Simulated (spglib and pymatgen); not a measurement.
## Pr2CdAu2 in P4/mbm

Space group P4/mbm (No. 127); a = 8.0633 Å, b = 8.0633 Å, c = 3.9674 Å, α = 90.00°, β = 90.00°, γ = 90.00°

```tsv
atom	site	symmetry	x	y	z
Pr	4h	m.2m	0.1722	0.3278	0.5000
Cd	2a	4/m..	0.0000	0.0000	0.0000
Au	4g	m.2m	0.3719	0.1281	0.0000
```

In the conventional cell, repeated periodically, the Au atom at (0.3719, 0.1281, 0.0000) of the first cell is replaced by Sc; no atom relaxes.

Task: Which space group has the crystal after this change?

Result: Orthorhombic, point group mm2 (order 4, from 16), Pearson symbol oS20. Geometry alone; nothing is said of energy. Sites in one of the equivalent settings:

Space group Amm2 (No. 38); a = 3.967 Å, b = c = 11.403 Å, α = β = γ = 90.00°

```json
[
 {"atom": "Pr", "site": "4e", "symmetry": "m..", "x": "0.5000", "y": "0.3278", "z": "0.5000"},
 {"atom": "Pr", "site": "2b", "symmetry": "mm2", "x": "0.5000", "y": "0.5000", "z": "0.8278"},
 {"atom": "Pr", "site": "2b", "symmetry": "mm2", "x": "0.5000", "y": "0.5000", "z": "0.1722"},
 {"atom": "Cd", "site": "4d", "symmetry": "m..", "x": "0.0000", "y": "0.2500", "z": "0.2500"},
 {"atom": "Au", "site": "4d", "symmetry": "m..", "x": "0.0000", "y": "0.3719", "z": "0.0000"},
 {"atom": "Sc", "site": "2a", "symmetry": "mm2", "x": "0.0000", "y": "0.0000", "z": "0.8719"},
 {"atom": "Au", "site": "2a", "symmetry": "mm2", "x": "0.0000", "y": "0.0000", "z": "0.1281"}
]
```

Coordinates from mp-1206565 of the Materials Project (computed, not measured). Worked out with spglib and pymatgen to 0.01 Å.
